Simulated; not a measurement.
# What ZrSnO3 (model cell, started as cubic perovskite with Zr in the octahedra) distorts into

Which phase does ZrSnO3 (model cell, started as cubic perovskite with Zr in the octahedra) fall into along its unstable mode, and how much energy does it gain?

Program: an electronic-structure code. Level of theory: DFT PBEsol, scalar-relativistic, plane waves, PAW; PAW set soft_1. Results are calculated unless marked as measured.

This is a report of a sequence of runs, with most program output left out.

The structure was built from a prototype and need not be the compound's stable phase.

## (1) The starting structure

Symmetry: Pm-3m, No. 221, cubic system. The conventional cell has a = 4.129 Å, b = 4.129 Å, c = 4.129 Å, α = 90.00°, β = 90.00°, γ = 90.00°. Sn has 12 O at 2.92 Å nearest. Nearest to Zr lie 6 O at 2.06 Å. Nearest to O lie 2 Zr at 2.06 Å. Farther neighbours and most contacts between anions are not listed.

## (2) The dispersion

The cell comes from relaxations at this level that are not shown. Stability and thermal properties need the whole zone. Linear response on a 4×4×4 q mesh gives force constants as far as a supercell of that size would, and the tensors from the zone-centre run are typed in so that the long-range dipole term is interpolated apart.

Contents of input.yaml:

```yaml
crystal:
  lattice:
    - [4.1285276815, 0.0, 0.0]
    - [0.0, 4.1285276815, 0.0]
    - [0.0, 0.0, 4.1285276815]
  atoms:
    - { symbol: Sn, position: [0.0, 0.0, 0.0] }
    - { symbol: Zr, position: [0.5, 0.5, 0.5] }
    - { symbol: O, position: [0.5, 0.5, 0.0] }
    - { symbol: O, position: [0.5, 0.0, 0.5] }
    - { symbol: O, position: [0.0, 0.5, 0.5] }
kpoints:
  mp_grid: { grid: [12, 12, 12] }
hamiltonian:
  xc: pbesol
  pseudopotentials: { kind: paw, paw: { folder: soft_1 }, xc_functional: pbe }
scf:
  occupations: { method: fixed }
output:
  eigenvalues: true
phonons:
  method: dfpt
  qmesh: [4, 4, 4]
  temperatures: { t_max: 1000, t_step: 50 }
  qpath:
    path:
      - [[0.0, 0.0, 0.0], [0.0, 0.5, 0.0], [0.5, 0.5, 0.0], [0.0, 0.0, 0.0], [0.5, 0.5, 0.5], [0.0, 0.5, 0.0]]
      - [[0.5, 0.5, 0.5], [0.5, 0.5, 0.0]]
    npoints: 10
  non_analytic_term:
    high_frequency_dielectric_tensor: [[7.8429, 0.0, 0.0], [0.0, 7.8429, 0.0], [0.0, 0.0, 7.8429]]
    born_effective_charges:
      - { species: Sn, tensor: [[4.2912, 0.0, 0.0], [0.0, 4.2912, 0.0], [0.0, 0.0, 4.2912]] }
      - { species: Zr, tensor: [[5.8971, 0.0, 0.0], [0.0, 5.8971, 0.0], [0.0, 0.0, 5.8971]] }
      - { species: O, tensor: [[-2.6589, 0.0, 0.0], [0.0, -2.6589, 0.0], [0.0, 0.0, -4.8706]] }
      - { species: O, tensor: [[-2.6589, 0.0, 0.0], [0.0, -4.8706, 0.0], [0.0, 0.0, -2.6589]] }
      - { species: O, tensor: [[-4.8706, 0.0, 0.0], [0.0, -2.6589, 0.0], [0.0, 0.0, -2.6589]] }
    source: "zone-centre run at this cell"
```

On the command line:

```sh
$ dft run input.yaml --threads 8 --pin off --max-ram 16384MiB --backend cpu --events-out ev --progress --plain --runs-dir out
```

It took 8.4 min on 8 threads of Intel Xeon 6975P-C (Granite Rapids), shared host; peak memory 7.1 GiB; 61 min of CPU time.

This step gave:

```yaml
gap_on_the_k_mesh: 1.690 eV
volume_per_atom: 14.07 Å³
sum_rule_residual_before_enforcement: 1.35e-4 eV/Å²
lowest_frequency_on_the_path: -204.2 cm⁻¹
point_group: m-3m
highest_frequency_on_the_path_or_at_a_solved_wavevector: 844.6 cm⁻¹
highest_optical_mode_at_the_zone_centre_no_lo_to_term: 563.3 cm⁻¹
lowest_optical_zone_centre_mode: -187.6 cm⁻¹
lowest_mode_on_the_q_mesh_acoustic_modes_at_gamma_apart: -204.2 cm⁻¹
```

Frequencies (cm⁻¹) solved at each irreducible wavevector; negative means imaginary. Frequencies by wavevector, by row:

```tsv
q in reciprocal lattice units	star	mode 1	mode 2	mode 3	mode 4	mode 13	mode 14	mode 15
0 0 0	1	-187.6	-187.6	-187.6	-55.6	563.3	563.3	563.3
0 0 0.25	6	-154.6	-154.6	-38	-38	561.3	561.3	729.5
0 0 -0.5	3	-106	-106	-70.7	-70.7	558.7	558.7	759.2
0 0.25 0.25	12	-177.8	-120.3	-111.3	-62.7	558.9	598	761.7
0 0.25 -0.5	12	-163.2	-120.5	-113.7	-83.3	556.1	603.8	787.2
0 -0.5 -0.5	3	-204.2	-152.1	-152.1	-53.6	553.3	618.3	813.8
0.25 0.25 0.25	8	-158.8	-158.8	-137.9	-66.2	593.9	593.9	788.6
0.25 0.25 -0.5	12	-160.4	-154.7	-123.3	-105.8	589.9	604.5	809.6
0.25 -0.5 -0.5	6	-204.1	-162.9	-162.9	-87.8	591.7	613.4	830
-0.5 -0.5 -0.5	1	-204.1	-204.1	-204.1	-109	608.4	608.4	844.6
```

Interpolated from a 4×4×4 q mesh, with the LO-TO term (at Γ the limit along the path; where Γ stands inside the path, tables give the limit on arrival). The phonon branches at the labelled points (cm⁻¹):

```tsv
point	branch 1	branch 2	branch 3	branch 4	branch 12	branch 13	branch 14	branch 15
Γ	-188	-188	-56	-56	303	563	563	683
halfway	-155	-155	-38	-38	334	561	561	730
X	-106	-106	-71	-71	367	559	559	759
halfway	-163	-120	-114	-83	354	556	604	787
M	-204	-152	-152	-54	337	553	618	814
halfway	-178	-120	-111	-63	333	559	598	762
Γ	-188	-188	-56	-56	303	563	563	683
halfway	-159	-159	-138	-66	325	594	594	789
R	-204	-204	-204	-109	293	608	608	845
halfway	-160	-155	-123	-106	338	590	604	810
X	-106	-106	-71	-71	367	559	559	759
jump to R	-204	-204	-204	-109	293	608	608	845
halfway	-204	-163	-163	-88	311	592	613	830
M	-204	-152	-152	-54	337	553	618	814
```

Symmetry leaves 10 wavevectors to solve. The lowest mode among them, the acoustic zeros apart, lies at q = (0, -0.5, -0.5) and is imaginary, 204.2i cm⁻¹, so the energy falls along it.

## (3) The mode frozen in, largest atomic shift 0 Å

The mode followed lies at q = (0, -0.5, -0.5) with frequency 204.2i cm⁻¹, the softest among the wavevectors solved. At small amplitude the distorted cell has space group no. 127 by a symmetry search on the positions. The undistorted cell that holds it gives the zero of energy on the same k mesh.

System of this step: ZrSnO3 (model cell, started as cubic perovskite with Zr in the octahedra). The structure is cubic, space group Pm-3m (No. 221). The conventional cell has a = 4.129 Å, b = 4.129 Å, c = 4.129 Å, α = 90.00°, β = 90.00°, γ = 90.00°. Nearest to Sn lie 12 O at 2.92 Å. Nearest to Zr lie 6 O at 2.06 Å. O has 2 Zr at 2.06 Å nearest. Nearest to O lie 2 Zr at 2.06 Å. Farther neighbours and most contacts between anions are not listed.

Contents of input.yaml:

```yaml
crystal:
  lattice:
    - [-4.1285276815, 0.0, 0.0]
    - [0.0, -4.1285276815, -4.1285276815]
    - [0.0, -4.1285276815, 4.1285276815]
  atoms:
    - { symbol: Sn, position: [0.0, 0.5, 0.5] }
    - { symbol: Sn, position: [0.0, 0.0, 0.0] }
    - { symbol: Zr, position: [0.5, 0.0, 0.5] }
    - { symbol: Zr, position: [0.5, 0.5, 0.0] }
    - { symbol: O, position: [0.5, 0.25, 0.25] }
    - { symbol: O, position: [0.5, 0.75, 0.75] }
    - { symbol: O, position: [0.5, 0.25, 0.75] }
    - { symbol: O, position: [0.5, 0.75, 0.25] }
    - { symbol: O, position: [0.0, 0.0, 0.5] }
    - { symbol: O, position: [0.0, 0.5, 0.0] }
kpoints:
  mp_grid: { grid: [8, 6, 6] }
hamiltonian:
  xc: pbesol
  pseudopotentials: { kind: paw, paw: { folder: soft_1 }, xc_functional: pbe }
scf:
  occupations: { method: gaussian, width: 0.02 }
output:
  forces: true
  stress: true
  eigenvalues: true
```

Wall time 1.6 s (8 threads); peak memory 0.85 GiB.

This step gave:

```
pressure                         : -0.009471 GPa
energy from the undistorted cell : 0 meV/atom
```

At this level the gap is 1.69 eV on the k-mesh of the self-consistent run, which can miss the band edges.

## (4) The mode frozen in, largest atomic shift 0.45 Å

The atoms are moved along the unstable eigenvector, the largest shift by 0.45 Å, with the cell fixed.

input.yaml, the sections that differ from step 3:

```yaml
crystal:
  lattice:
    - [-4.1285276815, 0.0, 0.0]
    - [0.0, -4.1285276815, -4.1285276815]
    - [0.0, -4.1285276815, 4.1285276815]
  atoms:
    - { symbol: Sn, position: [0.0, 0.5, 0.5] }
    - { symbol: Sn, position: [0.0, 0.0, 0.0] }
    - { symbol: Zr, position: [0.5, 0.0, 0.5] }
    - { symbol: Zr, position: [0.5, 0.5, 0.0] }
    - { symbol: O, position: [0.5, 0.1955011526, 0.1955011526] }
    - { symbol: O, position: [0.5, 0.8044988474, 0.8044988474] }
    - { symbol: O, position: [0.5, 0.3044988474, 0.6955011526] }
    - { symbol: O, position: [0.5, 0.6955011526, 0.3044988474] }
    - { symbol: O, position: [0.0, 0.0, 0.5] }
    - { symbol: O, position: [0.0, 0.5, 0.0] }
# kpoints, hamiltonian, scf, output: as in step 3
```

It took 1.6 s on 8 threads; peak memory 0.86 GiB.

Numbers from this step:

```
pressure                         : -3.310 GPa
gap on the k-mesh                : 1.326 eV
energy from the undistorted cell : -51.59 meV/atom
```

The energy, extrapolated to zero smearing, is -51.59 meV/atom against the undistorted cell.

The run ends at a pressure of -3.31 GPa, with forces up to 0.14 eV/Å.

## (5) Energy along the mode, all amplitudes (two of the runs are shown above)

An imaginary frequency means negative curvature, so the energy should fall and then rise again as anharmonic terms take over.

Numbers from this step:

```yaml
depth_at_the_lowest_point_sampled: 51.59 meV/atom
largest_atomic_shift_at_that_point: 0.45 Å
```

Energy from the parent against largest atomic shift:

```tsv
largest atomic shift (Å)	energy from the parent (meV/atom)
0.000	0
0.040	-0.782
0.080	-3.08
0.140	-9.06
0.220	-20.5
0.320	-36.7
0.450	-51.6
0.600	-42.9
```

Displacement at unit largest shift by atom:

```tsv
atom	x (Å)	y (Å)	z (Å)	size
Sn1	0.00	0.00	0.00	0.00
Sn2	0.00	0.00	0.00	0.00
Zr3	0.00	0.00	0.00	0.00
Zr4	0.00	0.00	0.00	0.00
O5	0.00	1.00	0.00	1.00
O6	0.00	-1.00	0.00	1.00
O7	0.00	0.00	-1.00	1.00
O8	0.00	0.00	1.00	1.00
O9	0.00	0.00	0.00	0.00
O10	0.00	0.00	0.00	0.00
```

The lowest of the steps tried is at 0.45 Å, 51.6 meV/atom below the parent; the bottom of the well need not coincide with a step.

## (6) Relaxation from the frozen mode

Starting from the lowest point found, all atoms and the cell are let go, so that strain and other modes of the same symmetry can join in.

input.yaml: that of step 4 with these lines changed.

```diff
@@ -22,3 +22,3 @@
 scf:
-  occupations: { method: gaussian, width: 0.02 }
+  occupations: { method: fixed }
 output:
@@ -27 +27,6 @@
   eigenvalues: true
+relax:
+  adjacent_minimum: "off"
+  f_tol: 0.002
+  max_steps: 120
+  cell: { stress_tol: 0.03 }
```

The job ended after 16 s (8 threads; peak memory 0.91 GiB).

The steps of the relaxation:

```tsv
step	energy less that of the first step (eV)	largest force component (eV/Å)	pressure (GPa)	volume (Å³)
1	0.0000	0.1400	-3.31	140.74
2	-0.0961	0.0367	2.37	135.07
3	-0.1076	0.0014	0.23	136.58
4	-0.1082	0.0101	-0.02	136.70
5	-0.1084	0.0031	0.03	136.67
6	-0.1084	0.0001	0.00	136.69
7*	-0.1021	0.0001	-0.10	136.69
8	-0.1024	0.0003	0.01	136.59
9*	-0.1022	0.0003	0.00	136.59
```

Relaxation steps marked * repeat the geometry before them on a plane-wave basis chosen anew for their cell, so energy and pressure can jump there.

The run keeps the 16 symmetry operations that it works with, so distortions that break them were not tested.

```tsv
cell as run	before	after	change
a (Å)	4.129	4.169	+1.0 %
b (Å)	5.839	5.724	-2.0 %
c (Å)	5.839	5.724	-2.0 %
volume (Å³/atom)	14.07	13.66	-2.9 %
```

The atoms that moved most (Å, as changes of fractional coordinates times the final cell):

```tsv
atom	dx	dy	dz	length
O6	0.000	-0.085	0.000	0.085
O8	0.000	0.000	0.085	0.085
O5	0.000	0.085	0.000	0.085
O7	0.000	0.000	-0.085	0.085
```

The relaxed structure:

```cif
data_structure
_symmetry_space_group_name_H-M 'P 1'
_symmetry_Int_Tables_number 1
_cell_length_a 4.1687
_cell_length_b 5.7241
_cell_length_c 5.7241
_cell_angle_alpha 90.000
_cell_angle_beta 90.000
_cell_angle_gamma 90.000
_cell_volume 136.59
loop_
_atom_site_label
_atom_site_type_symbol
_atom_site_fract_x
_atom_site_fract_y
_atom_site_fract_z
_atom_site_occupancy
Sn1 Sn 0.00000 0.50000 0.50000 1
Sn2 Sn 0.00000 0.00000 0.00000 1
Zr3 Zr 0.50000 0.00000 0.50000 1
Zr4 Zr 0.50000 0.50000 0.00000 1
O5 O 0.50000 0.18499 0.18499 1
O6 O 0.50000 0.81501 0.81501 1
O7 O 0.50000 0.31501 0.68499 1
O8 O 0.50000 0.68499 0.31501 1
O9 O 0.00000 0.00000 0.50000 1
O10 O 0.00000 0.50000 0.00000 1
```

This step gave:

```
pressure          : 0.003711 GPa
gap on the k-mesh : 1.213 eV
volume per atom   : 13.66 Å³
```

The distorted start has space group P4/mbm; the relaxation ends in P4/mbm.

## (7) The new phase in its own primitive cell

The relaxed structure is symmetrised, reduced to its primitive cell and relaxed tightly, as its phonons need.

Contents of input.yaml:

```yaml
crystal:
  lattice:
    - [5.724138708, 0.0, 0.0]
    - [0.0, 5.724138708, 0.0]
    - [0.0, 0.0, 4.1687243138]
  atoms:
    - { symbol: Sn, position: [0.5, 0.0, 0.0] }
    - { symbol: Sn, position: [0.0, 0.5, 0.0] }
    - { symbol: Zr, position: [0.0, 0.0, 0.5] }
    - { symbol: Zr, position: [0.5, 0.5, 0.5] }
    - { symbol: O, position: [0.1849868742, 0.6849868742, 0.5] }
    - { symbol: O, position: [0.8150131258, 0.3150131258, 0.5] }
    - { symbol: O, position: [0.3150131258, 0.1849868742, 0.5] }
    - { symbol: O, position: [0.6849868742, 0.8150131258, 0.5] }
    - { symbol: O, position: [0.0, 0.0, 0.0] }
    - { symbol: O, position: [0.5, 0.5, 0.0] }
kpoints:
  mp_grid: { grid: [6, 6, 8] }
hamiltonian:
  xc: pbesol
  pseudopotentials: { kind: paw, paw: { folder: soft_1 }, xc_functional: pbe }
scf:
  occupations: { method: fixed }
output:
  forces: true
  stress: true
  eigenvalues: true
relax:
  adjacent_minimum: "off"
  f_tol: 0.001
  max_steps: 60
  cell: { stress_tol: 0.01 }
```

Run time: 3.9 s. Hardware: 8 threads; peak memory 0.87 GiB.

Little changed from the start: no atom moved by 0.005 Å and no cell edge by 0.1 %.

Numbers from this step:

```
direct gap on mesh : 1.454 eV
```

The largest force component left is 0.24 meV/Å and the pressure is 0.004 GPa, within the tolerances set. The cell now holds 13.66 Å³/atom.

## (8) Modes of the new phase, k-mesh 6×6×8

A relaxed structure may still be a saddle point, so its zone-centre modes are computed. The response to a homogeneous field gives the Born charges and the dielectric tensor.

input.yaml: that of step 7 with these lines changed.

```diff
@@ -24,9 +24,6 @@
 output:
-  forces: true
-  stress: true
   eigenvalues: true
-relax:
-  adjacent_minimum: "off"
-  f_tol: 0.001
-  max_steps: 60
-  cell: { stress_tol: 0.01 }
+phonons:
+  method: dfpt
+  dielectric: true
+  rigid_motions: translations
```

Elapsed: 1.7 min, on 8 threads; peak memory 4.4 GiB.

Numbers from this step:

```
sum-rule residual before enforcement                    : 1.08e-4 eV/Å²
miss of the charge sum rule                             : 0.01455 e
estimated error of the dielectric tensor                : 0.03789
estimated error of the Born charges                     : 0.03928 e
point group                                             : 4/mmm
highest optical mode at the zone centre (no LO-TO term) : 734.5 cm⁻¹
lowest optical zone-centre mode                         : -188.1 cm⁻¹
mean high-frequency dielectric constant                 : 7.664
largest Born charge (third of the trace)                : 5.923 e
top of the zone-centre spectrum with the field          : 734.5 cm⁻¹
```

Without the LO-TO term. Patterns of degenerate modes are one choice out of their space. The modes at Γ (shares of kinetic energy by element, %) (negative means imaginary):

```tsv
mode	frequency (cm⁻¹)	symmetry	Sn %	Zr %	O %
1	-188.1	A2u	31	0	69
2	-150.7	Eu	37	1	62
3	-150.7	Eu	37	1	62
4	-124.0	B1u	48	0	52
5	-112.0	Eu	28	1	72
6	-112.0	Eu	28	1	72
7	0.0	acoustic	46	35	19
8	0.0	acoustic	46	35	19
9	0.0	acoustic	46	35	19
10	75.8	Eu	54	12	34
11	75.8	Eu	54	12	34
12	93.6	B1u	52	0	48
13	121.8	A1u	0	96	4
14	155.0	Eu	20	57	23
15	155.0	Eu	20	57	23
16	163.4	A2u	23	61	16
17	223.7	Eu	4	9	86
18	223.7	Eu	4	9	86
19	245.4	Eg	0	0	100
20	245.4	Eg	0	0	100
21	278.5	A1g	0	0	100
22	296.0	Eu	12	81	7
23	296.0	Eu	12	81	7
24	405.1	B2g	0	0	100
25	473.9	Eu	0	3	97
26	473.9	Eu	0	3	97
27	496.7	A1u	0	4	96
28	514.2	A2u	0	4	96
29	551.0	B1g	0	0	100
30	734.5	A2g	0	0	100
```

Displacements in mode 1 (-188.1 cm⁻¹), the largest set to 1:
```
Sn1  0.00  0.00 -0.36
Sn2  0.00  0.00 -0.36
Zr3  0.00  0.00  0.05
Zr4  0.00  0.00  0.05
O5   0.00  0.00  1.00
O6   0.00  0.00  1.00
O7   0.00  0.00  1.00
O8   0.00  0.00  1.00
O9   0.00  0.00  0.39
O10  0.00  0.00  0.39
```

Displacements in mode 24 (405.1 cm⁻¹), the largest set to 1:
```
Sn1  0.00  0.00  0.00
Sn2  0.00  0.00  0.00
Zr3  0.00  0.00  0.00
Zr4  0.00  0.00  0.00
O5  -1.00 -1.00  0.00
O6   1.00  1.00  0.00
O7  -1.00  1.00  0.00
O8   1.00 -1.00  0.00
O9   0.00  0.00  0.00
O10  0.00  0.00  0.00
```

Optical modes at the zone centre, without and with the macroscopic field of the longitudinal modes; each column is sorted by frequency, so a row need not hold one and the same mode. Modes with and without the field, by row:

```tsv
rank among optical modes	no field (cm⁻¹)	q along (1, 0, 0) (cm⁻¹)	q along (0, 0, 1) (cm⁻¹)
1	-188.1	-188.1	-150.7
2	-150.7	-150.7	-150.7
3	-150.7	-139	-124
4	-124	-124	-112
5	-112	-112	-112
6	-112	74.5	75.8
7	75.8	75.8	75.8
8	75.8	93.6	93.6
9	93.6	98.9	94.9
10	121.8	121.8	121.8
11	155	155	155
12	155	163.4	155
13	163.4	188	223.7
14	223.7	223.7	223.7
15	223.7	245.4	245.4
16	245.4	245.4	245.4
17	245.4	278.5	278.5
18	278.5	288.5	296
19	296	296	296
20	296	344.1	337
21	405.1	405.1	405.1
22	473.9	473.9	473.9
23	473.9	496.7	473.9
24	496.7	514.2	496.7
25	514.2	551	551
26	551	601.8	665.4
27	734.5	734.5	734.5
```

Born charge (rows field, columns displacement) (e), principal values of the symmetric part by kind of site:

```tsv
atom	atoms with these values	low	middle	high	mean
Sn1	2	3.10	4.27	4.94	4.10
Zr3	2	5.88	5.88	6.02	5.92
O5	4	-4.45	-3.02	-2.46	-3.31
O9	2	-4.93	-2.64	-2.64	-3.40
```

In full for Zr3:

```
 5.88  0.08  0.00
-0.08  5.88  0.00
 0.00  0.00  6.02
```

High-frequency dielectric tensor:

```
7.71 0.00 0.00
0.00 7.71 0.00
0.00 0.00 7.58
```

Transverse modes; imaginary modes are left out. Infrared lines, with heights relative to the strongest:

```tsv
position (cm⁻¹)	label	relative intensity
76	Eu	0.3
94	B1u	0.0
122	A1u	0.0
155	Eu	32
163	A2u	29
224	Eu	52
245	Eg	0.0
278	A1g	0.0
296	Eu	6.1
405	B2g	0.0
474	Eu	100
497	A1u	0.0
514	A2u	65
551	B1g	0.0
734	A2g	0.0
```

Before it was imposed, the acoustic sum rule was missed by 1.1e-4 eV/Å² and the charge sum rule by 0.015 e. Small misses are needed for a sound result but don't prove that mesh and cutoff are converged. The lowest optical mode is imaginary, 188.1i cm⁻¹, so the energy falls along it.

The log warns of the k mesh: “the force constants stand on the 6×6×8 k-mesh, whose period is 12.95 times the interband length at k = (-0.5000, -0.5000, 0.0000), direct gap 1.454 eV, under 14: take them and everything formed from them as unconverged”.

## (9) What came out

```yaml
unstable_mode_of_the_parent: q = (0, -0.5, -0.5), 204i cm⁻¹
depth_at_the_lowest_point_sampled: 51.6 meV/atom
largest_atomic_shift_at_that_point: 0.45 Å
space_group_reached_within_0p01_a: P4/mbm
energy_gained_over_the_parent_first_relaxation_on_the_mesh_of_the_frozen_mode: 61.8 meV/atom
volume_per_atom_phase_reached: 13.7 Å³
gap_on_the_k_mesh_phase_reached: 1.21 eV
lowest_optical_zone_centre_mode_phase_reached: -188 cm⁻¹
highest_optical_mode_at_the_zone_centre_no_lo_to_term_phase_reached: 734 cm⁻¹
```

Along this mode the structure falls into P4/mbm, 61.8 meV/atom below the parent. At the parent's cell the well is 51.59 meV/atom deep on the steps tried, with its lowest point at a shift of 0.45 Å. Relaxing atoms and cell changes the gain by +10.22 meV/atom against the lowest step (energies at zero smearing). The new phase still has an imaginary mode at the zone centre of its cell, so it is a saddle point on the way to a lower structure. Of the 4 patterns followed to their end from this parent, this one ends 27.7 meV/atom above the lowest, Imma. Each path keeps the symmetry of its pattern, so a lower phase may lie along a pattern not tried. With the field response the log warns that the k mesh is coarse for the force constants too, so the frequencies may not be converged. Spin-orbit coupling is left out, which can matter for the heavy elements here. The PAW files were made for PBE and serve the other functionals too. The starting cell was built on a prototype and not taken from a measurement, so the phase need not exist.

[Logs are printed without paths, hosts, clocks, repeated set-up lines and the standing remarks that a program may print on its own settings, such as how far it seeks lower states.]

[Hosts, paths, dates, database ids (printed as entryN), source tags and the programs' standing remarks are cut or masked in the printed files.]
